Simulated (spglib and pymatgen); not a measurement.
# Tb2NiGe6: a form to analyse

An unreduced description of a crystal follows.

```cif
data_Ge6NiTb2
_chemical_formula_sum 'Ge6 Ni1 Tb2'
_space_group_name_H-M_alt 'P 1'
_space_group_IT_number 1
_cell_length_a 5.71660
_cell_length_b 11.63084
_cell_length_c 4.05978
_cell_angle_alpha 69.571
_cell_angle_beta 135.249
_cell_angle_gamma 111.697
loop_
_space_group_symop_operation_xyz
  'x, y, z'
loop_
_atom_site_label
_atom_site_type_symbol
_atom_site_fract_x
_atom_site_fract_y
_atom_site_fract_z
_atom_site_occupancy
Ge1 Ge 0.07356 0.67889 0.54637 1
Ge2 Ge 0.57276 0.67729 0.54717 1
Ge3 Ge 0.71786 0.96749 0.90207 1
Ge4 Ge 0.95636 0.44449 0.66357 1
Ge5 Ge 0.29196 0.11569 0.32797 1
Ge6 Ge 0.45616 0.44409 0.66377 1
Ni1 Ni 0.39946 0.33069 0.22047 1
Tb1 Tb 0.17776 0.88729 0.94217 1
Tb2 Tb 0.84096 0.21369 0.27897 1
```

Problem. Determine the space group and list the independent atoms.

Solution. Orthorhombic, point group mm2, Pearson symbol oS18; the primitive cell holds 9 atoms. Sites, in one of the equivalent choices of origin:

Space group Amm2 (No. 38); a = 4.060 Å, b = 4.025 Å, c = 21.424 Å, α = β = γ = 90.00°

```tsv
atom	site	symmetry	x	y	z
Tb	2b	mm2	0.5000	0.5000	0.2771
Tb	2b	mm2	0.5000	0.5000	0.6139
Ni	2a	mm2	0.0000	0.0000	0.5554
Ge	2b	mm2	0.5000	0.5000	0.9987
Ge	2b	mm2	0.5000	0.5000	0.8821
Ge	2a	mm2	0.0000	0.0000	0.9985
Ge	2a	mm2	0.0000	0.0000	0.8813
Ge	2a	mm2	0.0000	0.0000	0.6629
Ge	2a	mm2	0.0000	0.0000	0.2370
```

Structure: Materials Project mp-1206011, relaxed with DFT. (spglib and pymatgen; tolerance 0.01 Å.)
